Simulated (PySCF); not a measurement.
Precursor series Mo Cl-CH3. Isolated molecules, 0 K electronic values unless said otherwise. One relaxed conformer stands for each flexible species; it need not be the lowest.

Computed with PySCF 2.14.0 with B3LYP-D3(BJ)/def2-TZVP // PBE-D3(BJ)/def2-SVP. B3LYP has the VWN-RPA correlation part, as in Gaussian. 

```tsv
species	coordination number	mean distance from the central atom to its bonded neighbours (Å)	charge on the central atom (Mulliken) (e)	LUMO (eV)
0 of 6 Cl replaced by CH3 ([Mo(Cl)6])	6	2.315	___	-6.09
1 of 6 Cl replaced by CH3 ([Mo(Cl)5(CH3)])	6	2.294	___	___
2 of 6 Cl replaced by CH3 ([Mo(Cl)4(CH3)2])	___	2.276	___	-5.13
3 of 6 Cl replaced by CH3	6	2.244	0.84	-4.53
4 of 6 Cl replaced by CH3 ([Mo(Cl)2(CH3)4])	6	___	0.85	-4.18
5 of 6 Cl replaced by CH3 ([Mo(Cl)(CH3)5])	6	2.186	0.93	-3.20
6 of 6 Cl replaced by CH3	6	2.156	___	-2.35
```

Problem. Fill in the missing entries.

Solution. 
- 0 of 6 Cl replaced by CH3 ([Mo(Cl)6]), charge on the central atom (Mulliken) (e): 0.92
- 1 of 6 Cl replaced by CH3 ([Mo(Cl)5(CH3)]), charge on the central atom (Mulliken) (e): 0.86
- 1 of 6 Cl replaced by CH3 ([Mo(Cl)5(CH3)]), LUMO (eV): -5.52
- 2 of 6 Cl replaced by CH3 ([Mo(Cl)4(CH3)2]), coordination number: 6
- 2 of 6 Cl replaced by CH3 ([Mo(Cl)4(CH3)2]), charge on the central atom (Mulliken) (e): 0.83
- 4 of 6 Cl replaced by CH3 ([Mo(Cl)2(CH3)4]), mean distance from the central atom to its bonded neighbours (Å): 2.221
- 6 of 6 Cl replaced by CH3, charge on the central atom (Mulliken) (e): 1.04
